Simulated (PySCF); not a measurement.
Gas-phase reaction: 2 CHF2 + C2H2 (acetylene) → CH3CHF2 + 2 CF

Energies from PySCF, thermal terms from the rigid-rotor harmonic-oscillator model, ideal gas at 1 bar. † marks an energy on the PBE0/def2-TZVP geometry and frequencies. MP2 freezes the core. Open shells (unrestricted): CHF2 (multiplicity 2), CF (multiplicity 2); the rest are closed-shell singlets. Spin-orbit splitting is ignored; it lowers the true energy and changes the entropy of CF. CHF2: computed as isolated molecules; such fragments, hydroxides, amides, oligomers or adducts are transient or little studied in the gas. MP2 isn't extrapolated to the basis-set limit.

PBE0/def2-QZVP† gives ΔH°(298 K) = 259 kJ.

Question: What do PBE/def2-TZVP†, PBE0/def2-SVP†, MP2/def2-TZVPP† give?

Answer: PBE/def2-TZVP†: 270 kJ; PBE0/def2-SVP†: 255 kJ; MP2/def2-TZVPP†: 273 kJ. For scale, ΔH°(298 K) is 259 kJ at this level, 228 kJ at ωB97M-V/def2-TZVP†, and runs from 154 to 417 kJ over the 20 levels computed.
